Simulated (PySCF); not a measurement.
Gas-phase reaction: Si₂N + 5 NH → 6 N + Si₂H₅

Method: PySCF energies plus ideal-gas RRHO corrections (1 bar). † marks an energy on the PBE0/def2-TZVP geometry and frequencies; other levels use their own. 6-31G* has spherical d functions here. Open shells (unrestricted): Si₂N (multiplicity 2), NH (multiplicity 3), N (multiplicity 4), Si₂H₅ (multiplicity 2). Spin-orbit splitting is ignored; it lowers the true energy and changes the entropy of Si₂N. B3LYP is the form with VWN-RPA correlation. Si₂H₅: computed as isolated molecules; such fragments, hydroxides, amides, oligomers or adducts are transient or little studied in the gas.

M06-2X/def2-TZVP† gives ΔH°(298 K) = 890 kJ.

Problem. What do r2SCAN/def2-TZVP†, B3LYP/def2-TZVP†, B3LYP/6-31G* give?

Solution. r2SCAN/def2-TZVP†: 868 kJ; B3LYP/def2-TZVP†: 974 kJ; B3LYP/6-31G*: 905 kJ. For scale, ΔH°(298 K) is 890 kJ at this level, 918 kJ at ωB97M-V/def2-TZVP†, and runs from 868 to 1874 kJ over the 14 levels computed.
